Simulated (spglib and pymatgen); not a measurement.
## SeO2: one structure

```cif
data_O16Se8
_chemical_formula_sum 'Se8 O16'
_space_group_name_H-M_alt 'Pmc21'
_space_group_IT_number 26
_space_group_name_Hall 'P 2c -2'
_cell_length_a 5.09779
_cell_length_b 4.50115
_cell_length_c 15.10153
_cell_angle_alpha 90.000
_cell_angle_beta 90.000
_cell_angle_gamma 90.000
loop_
_atom_site_label
_atom_site_type_symbol
_atom_site_symmetry_multiplicity
_atom_site_Wyckoff_symbol
_atom_site_fract_x
_atom_site_fract_y
_atom_site_fract_z
_atom_site_occupancy
Se1 Se 2 b 0.50000 0.49290 0.25010 1
Se2 Se 2 b 0.50000 0.02810 0.50220 1
Se3 Se 2 a 0.00000 0.10900 0.19000 1
Se4 Se 2 a 0.00000 0.65340 0.43820 1
O1 O 4 c 0.24970 0.38700 0.17160 1
O2 O 4 c 0.25090 0.06880 0.92150 1
O3 O 2 a 0.00000 0.02450 0.58940 1
O4 O 2 b 0.50000 0.15320 0.72670 1
O5 O 2 b 0.50000 0.38490 0.48380 1
O6 O 2 a 0.00000 0.52440 0.33700 1
```

Q: List the strongest reflections for neutron radiation (λ = 1.5401 Å).

A: Simulated powder pattern, neutron, λ = 1.5401 Å (kinematic, ideal powder, no thermal factors, coherent scattering alone; the 30 strongest lines at most, above 1 %, up to 2θ = 90°):

```tsv
2θ (°)	d (Å)	I/Imax (%)	hkl
22.98	3.866	34	(012)
23.54	3.775	69	(004)
26.53	3.355	23	(013)
27.05	3.293	36	(111)
28.95	3.081	56	(112)
29.41	3.034	79	(104)
31.89	2.803	26	(113)
35.17	2.549	27	(200)
40.02	2.251	38	(020)+(115)
42.43	2.128	100	(212)
42.76	2.113	35	(204)
44.36	2.040	27	(121)
50.43	1.808	29	(124)
51.57	1.770	47	(108)
55.13	1.664	42	(216)
57.55	1.600	19	(223)
59.60	1.550	23	(304)
59.99	1.540	23	(224)
61.01	1.517	38	(208)
63.04	1.473	26	(225)
63.10	1.472	24	(032)
65.07	1.432	25	(0 1 10)
70.82	1.329	29	(227)
74.35	1.274	95	(400)+(232)
75.14	1.263	27	(308)
75.45	1.258	20	(0 0 12)
75.49	1.258	19	(228)
76.09	1.249	48	(136)
76.18	1.248	40	(2 1 10)
80.67	1.190	22	(229)
```

Structure: Materials Project mp-559545, relaxed with DFT. Worked out with spglib and pymatgen to 0.01 Å.
